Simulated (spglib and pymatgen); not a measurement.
Film: Rb2MnS2, Ibam (No. 72), a = 7.0897 Å, b = 13.2469 Å, c = 6.3896 Å, α = β = γ = 90.00°.

Substrate: Pt, Fm-3m (No. 225), a = b = c = 3.9432 Å, α = β = γ = 90.00°; face (110).

Task: Find a small coincidence cell for low-index faces of Rb2MnS2 on Pt (110), and its misfit.

Result: This is not unique; one that fits is lattice matching after Zur and McGill, cells up to 250 Å², about 3 % in length and 1 % in angle, strain as put on the film; geometry alone, chemistry at the interface ignored.

```tsv
film face	film meshes	substrate meshes	area (Å²)	side 1 (Å)	side 2 (Å)	angle (°)	strain 1 (%)	strain 2 (%)
(100)	none	–	–	–	–	–	–	–
(010)	none	–	–	–	–	–	–	–
(001)	none	–	–	–	–	–	–	–
(110)	5	22	241.9	12.15	19.91	88.2	-0.2	+1.0
```

Pt: Structure: Materials Project mp-126, relaxed with DFT.

Structure: Materials Project mp-8714, relaxed with DFT. Worked out with spglib and pymatgen to 0.01 Å.
